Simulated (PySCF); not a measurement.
Input file for PySCF: D3(BJ) and D4 dispersion corrections on Cl2OW (SMILES [O]=[W]([Cl])[Cl]), 2S+1 = 1, a spin state set in the input, which need not be the lowest.

```python
from pyscf import gto
from pyscf.dispersion import dftd3, dftd4

mol = gto.M(
    atom='''
    W    -0.03970679   -0.00614248   -0.01922380
    O    -1.27062926   -1.12124005   -0.26849839
    Cl   -0.47056405    2.02650381   -0.86212379
    Cl    1.72291238   -0.83215600    1.09370183
    ''',
    basis='def2-svp',
    charge=0, spin=0, verbose=0, max_memory=1800)
d3, d4 = {}, {}
for xc in ['hf', 'pbe', 'blyp', 'revpbe', 'tpss', 'r2scan', 'b3lyp', 'pbe0', 'bhlyp', 'camb3lyp', 'b2plyp']:
    d3[xc] = float(dftd3.DFTD3Dispersion(mol, xc=xc, version='d3bj', atm=False).get_dispersion()['energy'])
    print(f'D3(BJ) {xc:10s} {d3[xc]:14.8f} Eh')
for xc in ['hf', 'pbe', 'blyp', 'revpbe', 'tpss', 'r2scan', 'b3lyp', 'pbe0', 'bhlyp', 'camb3lyp', 'b2plyp']:
    d4[xc] = float(dftd4.DFTD4Dispersion(mol, xc={'camb3lyp': 'cam-b3lyp'}.get(xc, xc), atm=True).get_dispersion()['energy'])
    print(f'D4     {xc:10s} {d4[xc]:14.8f} Eh')
```

It printed:

```
D3(BJ) hf            -0.03806453 Eh
D3(BJ) pbe           -0.00417369 Eh
D3(BJ) blyp          -0.01024000 Eh
D3(BJ) revpbe        -0.00895462 Eh
D3(BJ) tpss          -0.00569936 Eh
D3(BJ) r2scan        -0.00116911 Eh
D3(BJ) b3lyp         -0.00880091 Eh
D3(BJ) pbe0          -0.00410251 Eh
D3(BJ) bhlyp         -0.00869028 Eh
D3(BJ) camb3lyp      -0.00459034 Eh
D3(BJ) b2plyp        -0.00507806 Eh
D4     hf            -0.01352364 Eh
D4     pbe           -0.00472113 Eh
D4     blyp          -0.00972658 Eh
D4     revpbe        -0.01003341 Eh
D4     tpss          -0.00625490 Eh
D4     r2scan        -0.00102951 Eh
D4     b3lyp         -0.00777612 Eh
D4     pbe0          -0.00407303 Eh
D4     bhlyp         -0.00772792 Eh
D4     camb3lyp      -0.00431414 Eh
D4     b2plyp        -0.00325214 Eh
```

The run finished.

Cost: about 0.020 core-seconds (a rough figure).
